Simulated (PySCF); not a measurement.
Gas-phase reaction: ZrI₄ + 2 Br₂ → ZrBr₄ + 2 I₂

Method: PySCF energies plus ideal-gas RRHO corrections (1 bar). † marks an energy on the PBE0/def2-TZVP geometry and frequencies; other levels use their own. All species are closed-shell singlets. I, Zr: scalar-relativistic def2 core potential, no spin-orbit coupling. Br: all electrons, no relativistic terms. The harmonic model lacks anharmonicity and excited electronic states, which grow with temperature; levels with a mode under 35 cm⁻¹ are left out. Soft modes under 120 cm⁻¹ make the harmonic entropy rough for ZrI₄, ZrBr₄.

ΔH° and ΔS° at 298 K: HF/def2-TZVP† -260 kJ, -2 J/K; M06-2X/def2-TZVP† -222 kJ, -2 J/K; PBE/def2-SVP -220 kJ, -2 J/K; PBE0/def2-TZVP -226 kJ, -2 J/K.

**Question.** With the heat capacities included, give log10 K (1 bar) at 800, 1200, 1400, 1600, 2500 K from HF/def2-TZVP†, M06-2X/def2-TZVP†, PBE/def2-SVP, PBE0/def2-TZVP.

**Answer.** 
```json
[
 {"T (K)": "800", "HF/def2-TZVP†": "16.9", "M06-2X/def2-TZVP†": "14.4", "PBE/def2-SVP": "14.3", "PBE0/def2-TZVP": "14.6"},
 {"T (K)": "1200", "HF/def2-TZVP†": "11.2", "M06-2X/def2-TZVP†": "9.5", "PBE/def2-SVP": "9.5", "PBE0/def2-TZVP": "9.7"},
 {"T (K)": "1400", "HF/def2-TZVP†": "9.6", "M06-2X/def2-TZVP†": "8.2", "PBE/def2-SVP": "8.1", "PBE0/def2-TZVP": "8.3"},
 {"T (K)": "1600", "HF/def2-TZVP†": "8.4", "M06-2X/def2-TZVP†": "7.1", "PBE/def2-SVP": "7.1", "PBE0/def2-TZVP": "7.3"},
 {"T (K)": "2500", "HF/def2-TZVP†": "5.3", "M06-2X/def2-TZVP†": "4.5", "PBE/def2-SVP": "4.5", "PBE0/def2-TZVP": "4.6"}
]
```
